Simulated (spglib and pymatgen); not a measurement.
Space group C222₁ (No. 20); a = 9.946 Å, b = 10.196 Å, c = 8.866 Å, α = β = γ = 90.00°

```tsv
atom	site	symmetry	x	y	z
Be	8c	1	0.2339	0.4064	0.2820
P	4a	2..	0.0616	0.0000	0.0000
P	8c	1	0.3800	0.2712	0.0280
P	4b	.2.	0.0000	0.5933	0.2500
O	8c	1	0.0368	0.1146	0.4536
O	8c	1	0.1693	0.3094	0.4026
O	8c	1	0.3716	0.0210	0.2634
O	8c	1	0.2797	0.3233	0.1356
O	8c	1	0.1344	0.0306	0.8590
O	8c	1	0.4961	0.1916	0.1113
```

Task: Do the factor-group analysis of the Γ-point phonons.

Result: Point group 222, 36 atoms in the primitive cell, 108 modes. Γ = 26A + 28B1 + 27B2 + 27B3. Acoustic: B1 + B2 + B3. IR active: 27B1 + 26B2 + 26B3. Raman active: 26A + 27B1 + 26B2 + 26B3. Silent: none. (Labels as in phonopy's character tables, standard setting.)

The structure is the DFT-relaxed one (GGA, GGA+U or r2SCAN) of Materials Project entry mp-560521. Worked out with spglib and pymatgen to 0.01 Å.
